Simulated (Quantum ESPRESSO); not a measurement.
**How field gradients follow strain in K3NaH4 (Pm-3m)**

```xyz
8
Lattice="5.5235 0.0000 0.0000 0.0000 5.5235 0.0000 0.0000 0.0000 5.5235" Properties=species:S:1:pos:R:3 pbc="T T T"
K      0.0000     0.0000     2.7617
K      2.7617     0.0000     0.0000
K      0.0000     2.7617     0.0000
Na     2.7617     2.7617     2.7617
H      0.0000     0.0000     0.0000
H      2.7617     2.7617     0.0000
H      0.0000     2.7617     2.7617
H      2.7617     0.0000     2.7617
```
The cell was made here from a computed Materials Project entry: atoms relaxed in the unchanged cell (PBE without dispersion, pw.x of a modified build of Quantum ESPRESSO, symmetry kept). The parent is K3NaH4 in Pm-3m; whether this form has been observed was not checked. Stability against distortions was not tested.

The last row's change in full: strained by +2 % along the cube axis and by -1 % across it, atoms relaxed (PBE, pw.x of Quantum ESPRESSO); the other rows go along the same path.

Method: field gradients by PBE PAW (JTH datasets; density from pw.x of Quantum ESPRESSO, gradients reconstructed from it by a script), 30 Ha, k-mesh 4×4×4 through Γ. Values are those of the named site's first atom. Cores are frozen. Against all-electron runs on small test molecules, this scheme's |Vzz| missed by +10 % on K, −3 to +1 % on H. Na had no test against all-electron runs. The structure is static (0 K, no zero-point motion).

Unchanged cell: Vzz K1 (a.u.) = 0.002, Vzz Na (a.u.) = 0.000.

Q: How do these values move along the path (axial strain (%): -2, -1, +1, +2)?

A: 
```csv
axial strain (%),Vzz K1 (a.u.),Vzz Na (a.u.)
-2,-0.063,-0.019
-1,-0.030,-0.010
0,0.002,0.000
+1,0.034,0.009
+2,0.064,0.018
```

As single numbers, gradients under 0.02 a.u. lie near what cutoff and mesh leave (some 0.003 a.u. in our sweeps); these rows share cutoff and mesh counts, so their differences are steadier.
